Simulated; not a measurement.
Unnamed-code run on CdSe (R3m, 2 atoms in the cell): self-consistent single point.

Method: LDA (PW92), default PAW files made with PBE (plane waves; the unnamed code).

```xyz
2
Lattice="0.0000 3.0401 3.0401 3.0401 0.0000 3.0401 3.0401 3.0401 0.0000" Properties=species:S:1:pos:R:3 pbc="T T T"
Cd     0.0289     0.0289     0.0289
Se     1.5201     1.5201     1.5201
```

Reference input (self-consistent single point, DFT, LDA (PW92), plane waves, default PAW files made with PBE): basis.ecutwfc = 420 eV; kpoints.mp_grid.grid = 7 7 7; hamiltonian.xc = lda; hamiltonian.pseudopotentials = {kind: paw} (the program's default PAW files); scf.occupations.method = fermi_dirac; scf.occupations.width = 0.01 eV. This run's input differs from it in these lines:

Input for the unnamed code:
```diff
@@ -12,3 +12,3 @@
   mp_grid:
-    grid: [7, 7, 7]
+    grid: [4, 4, 4]
 hamiltonian:
```

Output (repeated stretches shortened):

```
SCF iter   1: F=—  HF=-13502.167282 eV  |F-HF|=—  |Δ(HF+E_count)|=         —  Δρ=6.68e-3  dr2=1.72e-2  ethr=1.77e-3  ⟨swp⟩=5.9  Hψ=1230  notcnv=0
all-band conjugate gradients solve this SCF's bands
preconditioner: auto → none
SCF iter   2: F=—  HF=-13502.162318 eV  |F-HF|=—  |Δ(HF+E_count)|=   4.96e-3  Δρ=2.33e-3  dr2=1.51e-3  ethr=4.78e-5  ⟨swp⟩=2.2  Hψ=664  notcnv=0
SCF iter   3: F=—  HF=-13502.161974 eV  |F-HF|=—  |Δ(HF+E_count)|=   3.44e-4  Δρ=1.12e-3  dr2=2.98e-4  ethr=4.19e-6  ⟨swp⟩=2.0  Hψ=442  notcnv=0
SCF iter   4: F=—  HF=-13502.161930 eV  |F-HF|=—  |Δ(HF+E_count)|=   4.37e-5  Δρ=3.31e-4  dr2=5.88e-5  ethr=8.27e-7  ⟨swp⟩=2.0  Hψ=451  notcnv=0
SCF iter   5: F=—  HF=-13502.161923 eV  |F-HF|=—  |Δ(HF+E_count)|=   7.60e-6  Δρ=4.89e-5  dr2=8.45e-7  ethr=1.63e-7  ⟨swp⟩=2.0  Hψ=455  notcnv=0
SCF iter   6: F=-13502.161923 eV  HF=-13502.161923 eV  |F-HF|=3.56e-9  |Δ(HF+E_count)|=   1.49e-7  Δρ=7.30e-6  dr2=1.84e-8  ethr=2.78e-10  ⟨swp⟩=5.0  Hψ=1187  notcnv=0
SCF 1 converged in 6 iterations: F = -13502.161923 eV  dr2 = 1.84e-8
Free energy (F): -13502.161923 eV
Internal energy: -13502.161923 eV  (E = F + TS)
E sigma→0 (E₀):  -13502.161923 eV
Fermi energy:    7.371175 eV
--- Forces (eV/Å), atoms counted from 1 ---
  atom   1  Cd    -0.14565113    -0.14565113    -0.14565113
  atom   2  Se     0.14565641     0.14565641     0.14565641
--- Stress (GPa, compression-positive) ---
       -1.659377       0.478261       0.478261
        0.478261      -1.659377       0.478261
        0.478261       0.478261      -1.659377
  P = ⅓ Tr σ = -1.6594 GPa (-16.594 kbar)
  The stress holds the Pulay correction. Without it, at fixed plane waves, as pw.x and ABINIT print it: P = -1.6833 GPa
```

The run converged in 6 iterations. Against the reference run the free energy goes up by 27.5 meV/atom, the pressure goes from -1.86 to -1.66 GPa, the largest force moves little (0.254 to 0.252 eV/Å) and the gap on the mesh goes from 0.319 to 0.297 eV.

The starting cell has typed, rounded lattice constants, without a prior relaxation at this level. Its lattice was rescaled by up to half a per cent. One atom was moved a little off its site on purpose. The unnamed code's pressure includes its estimate of the finite-basis (Pulay) stress.
